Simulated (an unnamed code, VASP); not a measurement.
# Cross-check of SiTe between VASP and the unnamed code, part 2 of 2

Wanted: the spread between two codes on one cell, functional and k mesh. The cell is generated by rule, not measured, and may not be a known phase. The cell is taken from a series of runs on this material, whose earlier steps may have relaxed, scaled, displaced or heated it; both programs get it as it stands.

VASP 6.6.1 and the unnamed code.

So far. Step 5 (VASP: single point, LDA, pair 2): The run ends at a pressure of -2.13 GPa, with forces up to 0.24 eV/Å. Step 6 (unnamed code: single point, LDA, pair 2): The run ends at a pressure of -2.23 GPa, with forces up to 0.25 eV/Å.

The structure was built from a prototype and need not be the compound's stable phase.

## 7. Comparison

What differs besides the data sets and the points named for the pairs above, as far as they apply: the data sets hold 40 valence electrons in the unnamed code (on norm-conserving files, of PseudoDojo where its log says so) and 20 in VASP. Total energies have different zeros and are not compared.

The two programs side by side:

```tsv
quantity	unnamed code	VASP	difference
pressure (GPa)	-2.23	-2.13	-0.09
```

Forces (eV/Å; atoms numbered as in POSCAR):

```tsv
atom	unnamed code x, y, z	VASP x, y, z
Si1	0.000, 0.000, -0.044	0.000, 0.000, -0.029
Si2	0.000, 0.000, 0.044	0.000, 0.000, 0.029
Te3	0.000, -0.246, 0.000	0.000, -0.245, 0.000
Te4	0.000, 0.246, 0.000	0.000, 0.245, 0.000
```

The forces differ by 6.3 meV/Å r.m.s., which is 6.2 % of the r.m.s. force of 0.101 eV/Å (both taken over all components).

## 8. VASP: single point, LDA, pair 3

A single point takes one fixed geometry, so differences don't come from the geometry; what else differs is listed under the comparison.

INCAR reads:

```
SYSTEM = SiTe
PREC = Accurate
ENCUT = 500
EDIFF = 1E-06
NELM = 120
ISMEAR = 1
SIGMA = 0.15
LREAL = .FALSE.
ALGO = Normal
GGA = PW92
NBANDS = 16
LORBIT = 11
LWAVE = .FALSE.
LCHARG = .FALSE.
ISIF = 2
LASPH = .TRUE.
GGA_COMPAT = .FALSE.
KPAR = 2
```

POSCAR reads:

```
SiTe
1.0
    0.0000000000     -3.1888223209     -3.1888223209
    0.0000000000      3.1888223209     -3.1888223209
    6.3776446417      0.0000000000      0.0000000000
Si Te
2 2
Direct
    0.5182069700      0.5000000000      0.5000000000
    0.9817930300      1.0000000000      0.0000000000
    0.0310443604      0.5000000000      0.2500000000
    0.4689556396      1.0000000000      0.7500000000
```

KPOINTS reads:

```
Automatic mesh
0
Gamma
8 8 6
0 0 0
```

PAW data sets: Si and Te (LDA family, release 64).

Run with:

```console
$ mpirun -np 2 vasp_std
```

The program printed:

```text
[... set-up lines as in an earlier step ...]
 entering main loop
       N       E                     dE             d eps       ncg     rms          rms(c)
DAV:   1     0.640793490698E+02    0.64079E+02   -0.70103E+03  3200   0.938E+02
DAV:   2    -0.122615069557E+02   -0.76341E+02   -0.74065E+02  4392   0.138E+02
DAV:   3    -0.170522797703E+02   -0.47908E+01   -0.47582E+01  4392   0.374E+01
DAV:   4    -0.171527197894E+02   -0.10044E+00   -0.10042E+00  4552   0.611E+00
[...]
DAV:   9    -0.170640147928E+02   -0.60083E-05   -0.95057E-05  4744   0.564E-02    0.458E-02
DAV:  10    -0.170640179236E+02   -0.31308E-05   -0.77617E-06  3536   0.140E-02    0.455E-03
DAV:  11    -0.170640174805E+02    0.44313E-06   -0.11443E-06  1736   0.592E-03
   1 F= -.17064017E+02 E0= -.17064049E+02  d E =0.939763E-04
```

Hardware: 2 MPI ranks of Intel Xeon Platinum 8259CL at 2.50GHz (Skylake/Cascade Lake), shared host.

From OUTCAR (step 8):

```text
  Total        0.1195611      0.1933531      0.1933531     -0.0000000      0.1294085      0.0000000
  in kB        1.4768942      2.3884202      2.3884202     -0.0000000      1.5985360      0.0000000
  external PRESSURE =       2.0845782 kB  Pullay stress =       0.0000000 kB

 POSITION                                       TOTAL-FORCE (eV/Angst)
 -----------------------------------------------------------------------------------
      3.18882     -0.05806     -3.24688         0.054551      0.007065      0.007065
      0.00000     -3.13076     -3.13076         0.054551     -0.007065     -0.007065
      1.59441      1.49542     -1.69341        -0.054551     -0.105985     -0.105985
      4.78323     -1.49542     -1.49542        -0.054551      0.105985      0.105985
 -----------------------------------------------------------------------------------
    total drift:                                0.000004      0.000000     -0.000000

  FREE ENERGIE OF THE ION-ELECTRON SYSTEM (eV)
  ---------------------------------------------------
  free  energy   TOTEN  =       -17.0640174805 eV

  energy  without entropy=      -17.0641114568  energy(sigma->0) =      -17.06404881

[... 1 part as in an earlier step ...]

[... 2 further parts left out ...]
[key lines of the parts left out:]
E-fermi :   4.6028
```

The run ends at a pressure of 0.21 GPa, with forces up to 0.16 eV/Å.

## 9. The unnamed code: single point, LDA, pair 3

The same cell, functional (in two slightly different forms), mesh and smearing now go to the unnamed code, which takes its cutoff from its data sets.

The cell is taken from a series of runs on this material, whose earlier steps may have relaxed, scaled, displaced or heated it; both programs get it as it stands.

input.yaml reads:

```yaml
crystal:
  lattice:
    - [0.0, -3.1888223209, -3.1888223209]
    - [0.0, 3.1888223209, -3.1888223209]
    - [6.3776446417, 0.0, 0.0]
  atoms:
    - { symbol: Si, position: [0.51820697, 0.5, 0.5] }
    - { symbol: Si, position: [-0.01820697, 0.0, 0.0] }
    - { symbol: Te, position: [0.0310443604, 0.5, 0.25] }
    - { symbol: Te, position: [0.4689556396, 0.0, 0.75] }
kpoints:
  mp_grid: { grid: [8, 8, 6] }
hamiltonian:
  xc: lda
  pseudopotentials: { kind: nc }
scf:
  occupations: { method: methfessel_paxton, width: 0.15 }
output:
  forces: true
  stress: true
  eigenvalues: true
  write_density: true
  write_potential: true
  elf: true
  volumetric_format: npy
```

Run with:

```console
$ dft run input.yaml --threads 4 --pin off --max-ram 7168MiB --backend cpu --events-out ev --progress --plain --runs-dir out
```

The program printed:

```text
[...]
Crystal: 4 atoms, lattice volume = 129.703 Å³
Basis set: ecut = 1120 eV, 11091 PW (Γ)
Bands: 24, of which v1, the nominal top of the filled ones, is band 20 counted from 1 (19 counted from 0)
Symmetry: 4 space group operations
[...]
k-points: 100 of 384 (time reversal used)
[...]
P = ⅓ Tr σ = 0.0940 GPa (0.940 kbar)
--- Band table (eV; the first three rows and the last of 100) ---
  k-point 0: bands = [... 16 lower, 3.6751, 3.7592, 3.7638, 5.2322, 5.7713, 6.7701, 6.7832, 6.8679]
  k-point 1: bands = [... 16 lower, 3.4932, 3.5660, 4.2988, 5.2575, 5.8694, 6.6117, 7.0660, 7.1586]
  k-point 2: bands = [... 16 lower, 3.0958, 3.1418, 5.0896, 5.3355, 6.0926, 6.3004, 7.7793, 7.8441]
  k-point 99: bands = [... 16 lower, 1.7657, 1.7657, 6.8381, 6.8381, 7.6367, 7.6367, 8.5017, 8.5017]
[key lines of the parts left out:]
SCF converged after 8 iterations
Free energy (F): -5919.993253 eV
Fermi energy:    6.216661 eV
```

Wall time 39 s (4 threads of Arm Neoverse V1, shared host).

The run ends at a pressure of 0.09 GPa, with forces up to 0.16 eV/Å.

## 10. Differences

What differs besides the data sets and the points named for the pairs above, as far as they apply: the data sets hold 40 valence electrons in the unnamed code (on norm-conserving files, of PseudoDojo where its log says so) and 20 in VASP. Total energies have different zeros and are not compared.

Both answers:

```tsv
quantity	unnamed code	VASP	difference
pressure (GPa)	0.09	0.21	-0.11
```

Forces (eV/Å; atoms numbered as in POSCAR):

```tsv
atom	unnamed code x, y, z	VASP x, y, z
Si1	0.054, 0.009, 0.009	0.055, 0.007, 0.007
Si2	0.054, -0.009, -0.009	0.055, -0.007, -0.007
Te3	-0.054, -0.104, -0.104	-0.055, -0.106, -0.106
Te4	-0.054, 0.104, 0.104	-0.055, 0.106, 0.106
```

The forces differ by 1.6 meV/Å r.m.s., which is 2.3 % of the r.m.s. force of 0.069 eV/Å (both taken over all components).

## 11. Summary of results

| Quantity | Value |
| --- | --- |
| r.m.s. force difference (single point, LDA, pair 1) | 3.8 meV/Å |
| r.m.s. force difference (single point, LDA, pair 2) | 6.3 meV/Å |
| r.m.s. force difference (single point, LDA, pair 3) | 1.6 meV/Å |

**Reading.** The r.m.s. force difference is 6.3 meV/Å (single point, LDA, pair 2), within the 12 meV/Å picked in this series as the mark of a large difference. The data sets hold unlike numbers of valence electrons (40 in the unnamed code and 20 in VASP), so part of the differences may come from the potentials. 5 further pairs of this series are not shown here. Such differences can come from data sets, numerical settings and the points named under the comparisons, not from the functional's error against experiment.

[Lines on the potential files, build, host, timing and source positions are cut from VASP's logs without a mark.]

[Logs are printed without paths, hosts, clocks, repeated set-up lines and the standing remarks that a program may print on its own settings, such as how far it seeks lower states.]

[Hosts, paths, dates, database ids (printed as entryN), source tags and the programs' standing remarks are cut or masked in the printed files.]

[VASP runs that did not converge can be left out without a line of their own.]
